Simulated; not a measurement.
Checking a run of the unnamed code on TiSi₂ (I4/mcm, 6 atoms in the cell). The aim is a self-consistent single point with DFT, PBEsol, plane waves, default PAW files made with PBE.

Input as run:

Input for the unnamed code:
```yaml
# TiSi2
crystal:
  lattice:
    - [-3.425305, 3.425305, 2.756123]
    - [3.425305, -3.425305, 2.756123]
    - [3.425305, 3.425305, -2.756123]
  atoms:
    - { symbol: Si, position: [0.158000, 0.658000, 0.816000] }
    - { symbol: Si, position: [0.342000, 0.158000, 0.500000] }
    - { symbol: Si, position: [0.658000, 0.842000, 0.500000] }
    - { symbol: Si, position: [0.842000, 0.342000, 0.184000] }
    - { symbol: Ti, position: [0.750000, 0.750000, 0.000000] }
    - { symbol: Ti, position: [0.250000, 0.250000, 0.000000] }
basis:
  ecutwfc: 105.0
kpoints:
  mp_grid: { grid: [5, 5, 5] }
hamiltonian:
  xc: pbesol
  pseudopotentials: { kind: paw }
scf:
  occupations: { method: cold, width: 0.272 }
output:
  forces: true
  eigenvalues: true
  stress: true
```

The program printed (abridged):

```
WARN basis.ecutwfc = 105 eV is below the records' recommended cutoff, and the density's cutoff is lower with it unless basis.ecutrho_ratio is high enough to …
   [... lines left out ...]
Pseudopotential: Ti, paw, valence charge 12
Crystal: 6 atoms, lattice volume = 129.347 Å³
Basis set: ecut = 105 eV, 333 PW (Γ), exchange–correlation on 40×40×40 points (8 copies of the dense FFT grid, shifted against one another)
Bands: 26, of which v1, the nominal top of the filled ones, is band 20 counted from 1 (19 counted from 0)
Symmetry: 16 space group operations
Space group: I4/mcm (ITA 140), of the structure as read, at distance tolerance 5.1e-5 Å
k-points: 18 of 125
PAW frozen core: Si, regenerated for the run's functional, and the local potential with it
PAW frozen core: Ti, regenerated for the run's functional, and the local potential with it
Initial density: superposition of atomic densities (neutral atoms: chi_scale 0, normalization atom), corrected by the library's trained network
Initial wavefunctions: pseudopotential atomic-orbital guess
Eigensolver: davidson
Functional: x = pbesol(κ = 0.804, μ = 0.12345679012345678), c = pbesol(β = 0.046)
SCF iter   1: F=—  HF=-7329.532710 eV  |F-HF|=—  |Δ(HF+E_count)|=         —  Δρ=2.73e-1  dr2=9.91e1  ethr=1.77e-3  ⟨swp⟩=5.7  Hψ=2192  notcnv=0
all-band conjugate gradients solve this SCF's bands
preconditioner: auto → Kerker (q_TF=auto, 2.244 Å⁻¹)
SCF iter   2: F=—  HF=-7288.368752 eV  |F-HF|=—  |Δ(HF+E_count)|=    4.12e1  S|Δr|=    0.00e0  Δρ=1.47e-1  dr2=2.70e1  ethr=1.77e-3  ⟨swp⟩=3.1  Hψ=1267  notcnv=0  defer=1
   [... lines left out ...]
SCF iter   8: F=—  HF=-7274.148519 eV  |F-HF|=—  |Δ(HF+E_count)|=   6.99e-4  S|Δr|=    0.00e0  Δρ=1.98e-5  dr2=4.40e-7  ethr=2.50e-10  ⟨swp⟩=10.9  Hψ=2657  notcnv=0
SCF iter   9: F=—  HF=-7274.148519 eV  |F-HF|=—  |Δ(HF+E_count)|=   4.94e-8  S|Δr|=    0.00e0  Δρ=1.00e-5  dr2=1.18e-7  ethr=1.10e-9  ⟨swp⟩=1.0  Hψ=468  notcnv=0
SCF iter  10: F=-7274.148519 eV  HF=-7274.148519 eV  |F-HF|=3.89e-10  |Δ(HF+E_count)|=   2.04e-8  S|Δr|=    0.00e0  Δρ=1.05e-6  dr2=1.29e-9  ethr=2.50e-10  ⟨swp⟩=3.0  Hψ=1132  notcnv=0
SCF 1 converged in 10 iterations: F = -7274.148519 eV  dr2 = 1.29e-9
Stability not checked (fill_not_monotonic)
Free energy (F): -7274.148519 eV
Internal energy: -7274.158620 eV  (E = F + TS)
E sigma→0 (E₀):  -7274.151886 eV
Entropy (-TS):   0.010101 eV (1.683 meV/atom)
Fermi energy:    7.634980 eV
--- Forces (eV/Å), atoms counted from 1 ---
  atom   1  Si     0.09670102     0.09670102     0.00000000
  atom   2  Si     0.09670102    -0.09670102    -0.00000000
  atom   3  Si    -0.09670102     0.09670102     0.00000000
   [... lines left out ...]
  atom   6  Ti     0.00000000     0.00000000    -0.00000000
--- Stress (GPa, compression-positive) ---
      -17.674736       0.000000       0.000000
        0.000000     -17.674736      -0.000000
        0.000000      -0.000000      -0.055518
  P = ⅓ Tr σ = -11.8017 GPa (-118.017 kbar)
  The stress holds the Pulay correction. Without it, at fixed plane waves, as pw.x and ABINIT print it: P = -373.4584 GPa
```

Can these results be used? Check the input.

The run is not sound. The fault is a basis or grid far too coarse for these potentials. The error of an incomplete plane-wave basis or grid does not cancel at such settings. To fix it, restore the cutoff that the potentials need and check convergence. The run converged in 10 iterations without an error; against the sound input the free energy rises by 26.2 eV/atom, the pressure goes from -19.64 to -11.80 GPa and the largest force goes from 0.391 to 0.137 eV/Å. At a fixed set of plane waves, without the program's Pulay estimate, the pressure is -373.46 GPa against -19.66 GPa.

The sound input it was made from differs as follows (other fixes are possible):
```diff
-basis:
-  ecutwfc: 105.0
```

With that input, the run converged in 7 iterations: free energy E − TS (on the zero of these files) -7431.5106 eV; Fermi level (on the code's own zero) 6.85 eV; pressure -19.64 GPa; largest force (vector length) 0.391 eV/Å (DFT, PBEsol, plane waves, default PAW files made with PBE).

On the sound input: the starting cell was generated: these elements placed on a structure prototype, without a prior relaxation; it need not be a known phase or ordering of this composition. Spin polarisation is off. With a pressure of about -20 GPa the cell is away from its equilibrium volume at this level. The unnamed code's pressure includes its estimate of the finite-basis (Pulay) stress.
